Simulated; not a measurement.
**Whose spectrum is this?**

Method: PBE, independent particles, without spin-orbit coupling, line width 0.1 eV (Gaussian); metals get a typed carrier damping. The response is along the first axis of the cell.

E (eV), absorbance (%) and a bar:
```
     0.00       0.00 
     0.50       0.00 
     1.00       0.00 
     1.50       0.01 
     2.00       4.28 ######
     2.50      13.85 ####################
     3.00      19.15 ############################
     3.50      16.34 ########################
     4.00      20.56 ##############################
     4.50      17.36 #########################
     5.00      12.59 ##################
     5.50      15.81 #######################
     6.00      15.25 ######################
     6.50      17.40 #########################
     7.00      17.72 ##########################
     7.50       8.31 ############
     8.00      10.39 ###############
     8.50       8.58 #############
     9.00       9.50 ##############
     9.50      11.53 #################
    10.00      12.19 ##################
    10.50      13.11 ###################
    11.00      14.29 #####################
    11.50      11.27 ################
    12.00      10.03 ###############
    12.50      11.32 #################
    13.00       9.63 ##############
    13.50       8.26 ############
    14.00       7.56 ###########
    14.50       7.19 ##########
    15.00       6.29 #########
```

Question: All candidates were run at this level. Which one is shown?
A. Bi2TeSeS sheet (P3m1)
B. WSeS sheet (P3m1)
C. ZrSeS sheet (P3m1)
D. WS2F2 sheet (Amm2)

Answer: B. WSeS sheet (P3m1): least direct gap 1.70 eV, static polarisability 7.15 Å, strongest peak along the first axis at 4.02 eV. The others: Bi2TeSeS sheet (P3m1), least direct gap 1.22 eV, static polarisability 16.36 Å, strongest peak along the first axis at 2.00 eV; ZrSeS sheet (P3m1), least direct gap 1.26 eV, static polarisability 6.46 Å, strongest peak along the first axis at 1.94 eV; WS2F2 sheet (Amm2), least direct gap 2.27 eV, static polarisability 1.30 Å, strongest peak along the first axis at 3.86 eV.

Cells made by substitution are models, which may or may not match a known phase.

Wall times in the study that this comes from, which may hold more runs than are used here (PBE, cutoff 420 eV), on shared hosts:

| run | formula | atoms | k-mesh | dense mesh | hardware | wall time |
| --- | --- | --- | --- | --- | --- | --- |
| cell relaxation | WSeS | 3 | 9×9×1 | – | 4 threads of AMD EPYC 7R13 (Zen 3) | 7.1 s |
| SCF and bands | WSeS | 3 | 9×9×1 | – | 4 threads of AMD EPYC 7R13 (Zen 3) | 5.1 s |
| SCF and optical response | WSeS | 3 | 9×9×1 | 18×18×1 | 4 threads of AMD EPYC 7R13 (Zen 3) | 42 s |
| cell relaxation | Bi2TeSeS | 5 | 8×8×1 | – | 4 threads of Intel Xeon Platinum 8559C (Emerald Rapids) | 21 s |
| SCF and bands | Bi2TeSeS | 5 | 7×7×1 | – | 4 threads of Intel Xeon Platinum 8559C (Emerald Rapids) | 13 s |
| SCF and optical response | Bi2TeSeS | 5 | 7×7×1 | 12×12×1 | 4 threads of Intel Xeon Platinum 8559C (Emerald Rapids) | 92 s |
| cell relaxation | ZrSeS | 3 | 7×7×1 | – | 4 threads of AMD EPYC 9R45 (Zen 5) | 4 s |
| SCF and bands | ZrSeS | 3 | 7×7×1 | – | 4 threads of AMD EPYC 9R45 (Zen 5) | 2.4 s |
| SCF and optical response | ZrSeS | 3 | 7×7×1 | 18×18×1 | 4 threads of AMD EPYC 9R45 (Zen 5) | 23 s |
| cell relaxation | WS2F2 | 5 | 6×6×1 | – | 4 threads of Intel Xeon 6975P-C (Granite Rapids) | 1.7 min |
| SCF and bands | WS2F2 | 5 | 5×5×1 | – | 4 threads of Intel Xeon 6975P-C (Granite Rapids) | 6.4 s |
| SCF and optical response | WS2F2 | 5 | 5×5×1 | 6×6×1 | 4 threads of Intel Xeon 6975P-C (Granite Rapids) | 19 s |

[Logs are printed without paths, hosts, clocks, repeated set-up lines and the standing remarks that a program may print on its own settings, such as how far it seeks lower states.]
